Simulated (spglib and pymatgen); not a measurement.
```cif
data_Gd6S14Sc4
_chemical_formula_sum 'Gd6 Sc4 S14'
_space_group_name_H-M_alt 'C2/m'
_space_group_IT_number 12
_space_group_name_Hall '-C 2y'
_cell_length_a 12.48576
_cell_length_b 3.77396
_cell_length_c 11.45052
_cell_angle_alpha 90.000
_cell_angle_beta 105.444
_cell_angle_gamma 90.000
loop_
_atom_site_label
_atom_site_type_symbol
_atom_site_symmetry_multiplicity
_atom_site_Wyckoff_symbol
_atom_site_fract_x
_atom_site_fract_y
_atom_site_fract_z
_atom_site_occupancy
Gd1 Gd 4 i 0.30514 0.00000 0.20335 1
Gd2 Gd 2 a 0.00000 0.00000 0.00000 1
Sc1 Sc 4 i 0.11182 0.00000 0.43021 1
S1 S 4 i 0.26478 0.00000 0.63642 1
S2 S 4 i 0.16296 0.50000 0.05469 1
S3 S 4 i 0.03037 0.00000 0.77476 1
S4 S 2 d 0.00000 0.50000 0.50000 1
```

Task: Describe the stacking of atomic layers parallel to (100) and the surface mesh of an ideal cut.

Result: Surface mesh 3.774 Å × 11.451 Å, angle 90.0°, area 43.21 Å². The stacking repeats (up to a lateral shift) every 6.017 Å. Layers (atoms within 0.1 Å grouped), per mesh:

```tsv
layer	height (Å)	atoms	gap to next (Å)
1	0.00	Sc	0.62
2	0.62	S	0.38
3	1.00	Gd	0.49
4	1.49	S	0.36
5	1.84	S	0.49
6	2.33	Gd	0.38
7	2.71	S	0.62
8	3.33	Sc	0.98
9	4.31	S	0.37
10	4.67	S Gd	0.37
11	5.04	S	0.98
```

Structure: Materials Project mp-1224776, relaxed with DFT. By spglib and pymatgen, symprec 0.01 Å.
